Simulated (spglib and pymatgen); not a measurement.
Total pair distribution g(r) of the ideal crystal, all pairs weighted alike, broadened by a Gaussian of σ = 0.08 Å:

```
r (Å) | g(r)
      1.6 |  0.00
      1.7 | # 0.10
      1.8 | ####### 1.32
      1.9 | #################### 3.57
      2.0 | ########### 2.03
      2.1 | # 0.24
      2.2 |  0.01
      2.3 |  0.00
      2.4 |  0.00
      2.5 | # 0.17
      2.6 | ############ 2.07
      2.7 | ############################## 5.38
      2.8 | ################ 2.94
      2.9 | ## 0.34
      3.0 |  0.01
      3.1 |  0.02
      3.2 | # 0.25
      3.3 | #### 0.77
      3.4 | ### 0.50
      3.5 |  0.07
      3.6 |  0.02
      3.7 | ## 0.41
      3.8 | ######### 1.62
      3.9 | ####### 1.34
      4.0 | # 0.24
      4.1 | # 0.17
      4.2 | ######## 1.51
      4.3 | ################ 2.88
      4.4 | ###### 1.16
      4.5 | # 0.25
      4.6 | ######### 1.62
      4.7 | #################### 3.61
      4.8 | ######### 1.70
      4.9 | # 0.17
      5.0 |  0.00
      5.1 |  0.00
      5.2 |  0.03
      5.3 | ### 0.55
      5.4 | ########### 1.90
      5.5 | ######## 1.39
      5.6 | ### 0.49
      5.7 | ######### 1.53
      5.8 | ########## 1.77
      5.9 | #### 0.65
      6.0 | ######## 1.48
```

Task: To which candidate does the pair distribution belong?
(A) WO2F, C2/c (No. 15), a = 9.9580 Å, b = 5.5048 Å, c = 5.5067 Å, α = γ = 90.00°, β = 123.44°
(B) W(OF)2, Pmc2₁ (No. 26), a = 6.5142 Å, b = 3.8813 Å, c = 7.6706 Å, α = β = γ = 90.00°
(C) Na(WO3)2, Fm-3m (No. 225), a = b = c = 7.6821 Å, α = β = γ = 90.00°
(D) NaSmO2, R-3m, hexagonal axes (No. 166), a = b = 3.5332 Å, c = 16.8441 Å, α = β = 90.00°, γ = 120.00°

Result: C, Na(WO3)2, Fm-3m (No. 225), a = b = c = 7.6821 Å, α = β = γ = 90.00°

Other candidates: W(OF)2, DFT-relaxed, Materials Project mp-759764; WO2F, DFT-relaxed, Materials Project mp-765195; NaSmO2, DFT-relaxed, Materials Project mp-756034.

The structure is the DFT-relaxed one (GGA, GGA+U or r2SCAN) of Materials Project entry mp-37307. Analysis: spglib and pymatgen, 0.01 Å.
